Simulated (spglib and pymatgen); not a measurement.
# VS$_{2}$ structure problem

```
VS2
1.0
    3.26317     0.00000     0.00000
    1.63140     2.82617     0.00000
    0.36904     1.27764    11.17502
V S
1 2
Direct
  0.50000   0.00000   0.50000
  0.84777   0.27569   0.62758
  0.15223   0.72431   0.37242
```

Problem. Compute the reciprocal basis b1, b2, b3 (a_i·b_j = 2π δ_ij).

Solution. rows in 1/Å:
```
 1.9255  -1.1115   0.0635
 0.0000   2.2232  -0.2542
 0.0000   0.0000   0.5623
```

Zone volume 2.407 Å⁻³.

Problem. Reduce the Γ-centred 12×12×1 Monkhorst–Pack mesh by symmetry and time reversal: how many points are left?

Solution. 74 of 144.

The structure is the DFT-relaxed one (GGA, GGA+U or r2SCAN) of Materials Project entry mp-1178763. Worked out with spglib and pymatgen to 0.01 Å.
